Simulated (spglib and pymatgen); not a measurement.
**LaHg: a form to analyse**

Space group Pm-3m (No. 221); a = 3.898 Å, b = 3.898 Å, c = 3.898 Å, α = 90.00°, β = 90.00°, γ = 90.00°

```tsv
atom	site	symmetry	x	y	z
La	1b	m-3m	0.5000	0.5000	0.5000
Hg	1a	m-3m	0.0000	0.0000	0.0000
```

**Question.** Which lines does a powder of this crystal give with neutron radiation (λ = 1.5401 Å)?

**Answer.** Simulated powder pattern, neutron, λ = 1.5401 Å (kinematic, ideal powder, no thermal factors, coherent scattering alone; the 30 strongest lines at most, above 1 %, up to 2θ = 90°):

```csv
2θ (°),d (Å),I/Imax (%),hkl
22.79,3.898,4.4,(100)
32.45,2.756,100,(110)
40.02,2.250,2.1,(111)
46.55,1.949,26,(200)
52.43,1.743,3.9,(210)
57.88,1.591,73,(211)
67.94,1.378,29,(220)
72.69,1.299,3.0,(221)+(300)
77.32,1.233,49,(310)
81.87,1.175,2.1,(311)
86.37,1.125,15,(222)
```

Coordinates from mp-734 of the Materials Project (computed, not measured). Worked out with spglib and pymatgen to 0.01 Å.
